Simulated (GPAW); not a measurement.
GPAW 25.7.0, DFT, PBE, plane waves, PAW datasets of gpaw-data 1.0.1: wurtzite GaN, atoms displaced (Ga36N36), 72 atoms. Basis and mesh were picked for this test and aren't claimed converged.

```yaml
cell: 9.57, 9.57, 10.37 Å; 90, 90, 120°
distance_to_the_nearest_atom: 1.83 to 1.95 Å
task: scf
mode.name: pw
mode.ecut: 500 eV
xc: PBE
k mesh: 1×1×1
kpts.gamma: true
occupations.name: fermi-dirac
occupations.width: 0.001 eV
convergence.density (electrons an electron): 1e-05
maxiter: 150
parallel.kpt: 1
parallel.sl_auto: true
eigensolver.name: dav (default)
eigensolver.niter: 2 (default)
mixer.backend: pulay (default)
mixer.method: separate (default)
mixer.beta: 0.05 (default)
mixer.nmaxold: 5 (default)
mixer.weight: 50 (default)
convergence.eigenstates (eV² an electron): 4e-08 (default)
convergence.energy (eV an electron): 0.0005 (default)
k-points after symmetry: 1
bands: 177
electrons: 288
plane_waves: 20947
coarse_grid: 50*50*54
symmetry_operations: 1
```

It runs on a single node (Intel Xeon 6 (Granite Rapids), 96 cores on 1 socket, 2 hardware threads a core, 3 L3 cache groups, 3 NUMA nodes).

Times are wall-clock medians of two to five runs, from launch to exit, with nothing else on the machine. Processes are pinned to neighbouring cores unless said otherwise. The times hold for this build (conda-forge: Open MPI, OpenMP, OpenBLAS, FFTW, ScaLAPACK, ELPA). Scratch files lie in a memory file system.

Measured:

| cores | layout | wall time |
|---|---|---|
| 2 | 2 ranks, parallel.band = 1, parallel.domain = 2, parallel.augment_grids = false | 75.0 s |
| 8 | 8 ranks, parallel.band = 1, parallel.domain = 8, parallel.augment_grids = false | 25.6 s |
| 24 | 24 ranks, parallel.band = 1, parallel.domain = 24, parallel.augment_grids = false | 13.9 s |
| 32 | 32 ranks, parallel.band = 1, parallel.domain = 32, parallel.augment_grids = false | 12.7 s |
| 48 | 48 ranks, parallel.band = 1, parallel.domain = 48, parallel.augment_grids = false | 10.8 s |

Problem. Fit T(p) = s + w/p to these times and predict the runs with 16 ranks, parallel.band = 1, parallel.domain = 16, parallel.augment_grids = false and with 64 ranks, parallel.band = 2, parallel.domain = 32, parallel.augment_grids = true. How well does the fit hold?

Solution. A fit of relative deviations gives s = 8.22 s and w = 136 core-seconds; it misses the rows shown by at most 2 %.

```csv
cores,layout,fit,measured,measured against fit
16,"16 ranks, parallel.band = 1, parallel.domain = 16, parallel.augment_grids = false",16.7 s,16.2 s,-3 %
64,"64 ranks, parallel.band = 2, parallel.domain = 32, parallel.augment_grids = true",10.3 s,11.4 s,+10 %
```

Efficiency, counted from 2 cores, stays above one half up to 16 cores and is 45 % at 24. The time no longer falls beyond 48 cores (11 s; the least measured is 11 s on 96, level within 8 % or the scatter of repeats). The share that grows most is that of start and exit outside the program's clock: from 1.6 % of the time on 2 cores to 15 % on 96. Not in the table, for want of a like result or a clean timing: 4 cores. The largest part on 96 cores, the band solver (Davidson, Orthonormalize), takes 27 s on 2 and 3.5 s there.
